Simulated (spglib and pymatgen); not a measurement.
## Ce2CuSi3 in P-6m2

Space group P-6m2 (No. 187); a = 4.0843 Å, b = 4.0843 Å, c = 8.0625 Å, α = 90.00°, β = 90.00°, γ = 120.00°

```
atom  site  symmetry       x       y       z
----  ----  --------  ------  ------  ------
Ce      2h       3m.  0.3333  0.6667  0.2480
Si      1e      -6m2  0.6667  0.3333  0.0000
Si      1b      -6m2  0.0000  0.0000  0.5000
Si      1a      -6m2  0.0000  0.0000  0.0000
Cu      1f      -6m2  0.6667  0.3333  0.5000
```

Task: Describe the stacking of atomic layers parallel to (001) and the surface mesh of an ideal cut.

Result: Surface mesh 4.084 Å × 4.084 Å, angle 120.0°, area 14.45 Å². The stacking repeats (up to a lateral shift) every 8.063 Å. Layers (atoms within 0.1 Å grouped), per mesh:

| layer | height (Å) | atoms | gap to next (Å) |
|---|---|---|---|
| 1 | 0.00 | Cu Si | 2.03 |
| 2 | 2.03 | Ce | 2.00 |
| 3 | 4.03 | Si2 | 2.00 |
| 4 | 6.03 | Ce | 2.03 |

Coordinates from mp-1226885 of the Materials Project (computed, not measured). Analysis: spglib and pymatgen, 0.01 Å.
